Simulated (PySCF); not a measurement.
Gas-phase reaction: 4 (CH3)2SiH2 ⇌ 4 CH3SiH3 + C4H8 (isobutene)

Energies from PySCF, thermal terms from the rigid-rotor harmonic-oscillator model, ideal gas at 1 bar. † marks an energy on the PBE0/def2-TZVP geometry and frequencies; other levels use their own. MP2 freezes the core. 6-31G* has spherical d functions here. All species are closed-shell singlets. B3LYP is the form with VWN-RPA correlation. MP2 isn't extrapolated to the basis-set limit; its ΔH°(298 K) is 197.5 kJ in def2-SVP and 233.7 kJ in def2-TZVPP. The harmonic model lacks anharmonicity and excited electronic states, which grow with temperature; levels with a mode under 35 cm⁻¹ are left out. Internal rotation in (CH3)2SiH2, CH3SiH3, C4H8 (isobutene) is treated as a harmonic vibration of one conformer, which makes the entropy rough.

| level | ΔE electronic, kJ | ΔH°(298 K), kJ | ΔS°(298 K), J/K | ΔG°(1000 K), kJ |
|---|---|---|---|---|
| B3LYP/def2-TZVP† | 222 | 199 | 123 | 85 |
| BLYP/def2-TZVP† | 206 | 184 | 123 | 69 |
| HF/6-31G* | 205 | 183 | 123 | 68 |
| M06-2X/def2-TZVP† | 252 | 230 | 123 | 116 |
| MP2/def2-SVP† | 220 | 197 | 123 | 83 |
| MP2/def2-TZVPP† | 256 | 234 | 123 | 119 |
| PBE0/def2-QZVP† | 256 | 234 | 123 | 119 |
ΔH° is lowest at HF/6-31G* and highest at MP2/def2-TZVPP†. No reference value is set beside these.
